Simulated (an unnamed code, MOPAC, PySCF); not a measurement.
Noncovalent pair: H2O (SMILES O) (first 3 atoms) with C3H8O (SMILES CC(C)O); geometry from B3LYP-D3(BJ)/def2-TZVP, rigid monomers moved along the line of their centres of mass till H3···O7 is 3.35 Å.
(charge 0, multiplicity 1):
```
atom    x (Å)    y (Å)   z (Å)
----  -------  -------  ------
O     -0.5100  -0.2500  0.8198
H     -0.8964   0.4894  0.3410
H     -0.8404  -0.1695  1.7318
C      1.3739  -1.0940  5.3963
C      0.4657   0.0783  5.7346
C      1.0363   1.4113  5.2906
O     -0.8133  -0.0583  5.0764
H      2.3363  -0.9907  5.9014
H      1.5462  -1.1410  4.3198
H      0.9308  -2.0400  5.7184
H      0.2887   0.1048  6.8166
H      0.3443   2.2205  5.5258
H      1.2156   1.4040  4.2142
H      1.9819   1.6051  5.7987
H     -1.2019  -0.9031  5.3303
```

```csv
level,interaction energy (kcal/mol),cost
AM1,-0.84,-
PM6,-1.42,-
HF/STO-3G (no counterpoise),-0.85,-
HF/3-21G (no counterpoise),-2.01,-
PBE/def2-TZVPPD,-1.62,×1
BP86/6-31G* (no counterpoise),-1.77,-
r2SCAN/def2-TZVPPD,-1.63,×1
r2SCAN-D3(BJ)/def2-TZVPPD,-1.82,×1
r2SCAN-D4/def2-TZVPPD,-1.79,×1
B3LYP/def2-TZVPPD,-1.38,×2
PBE0-D3(BJ)/def2-TZVPPD,-1.90,×1
PBE0-D4/def2-TZVPPD,-1.82,×1
MP2/6-31G*,-1.69,-
MP2/aug-cc-pVDZ,-1.76,×1
```

The rows run from -2.01 (HF/3-21G (no counterpoise)) to -0.84 kcal/mol (AM1). The dispersion term adds -0.20 in r2SCAN-D3(BJ), -0.16 in r2SCAN-D4. The 3 functionals in def2-TZVPPD without D3 or D4 span 0.25, from r2SCAN to B3LYP.

Interaction energies are E(AB) − E(A) − E(B) at the monomers' geometry in the complex; basis-set methods are counterpoise corrected. Rows marked so take none.

Correlated levels freeze the cores. Rows in 3-21G, 6-31G*, STO-3G carry no dispersion term and start afresh at each structure (6-31G* with six Cartesian d functions). MP2/6-31G* freezes PySCF's default core. The state reached by AM1, PM6 isn't checked.

Codes used: the unnamed code with Gaussian orbitals; MOPAC for AM1, PM6 (differences of heats of formation); PySCF for 3-21G rows, 6-31G* rows, STO-3G rows, the dispersion terms. Values without a source in brackets are computed.

Costs are rough ratios of core time to PBE/def2-TZVPPD (about 15 s over the structures, on one shared machine); a dash marks a level with no comparable run of its own.
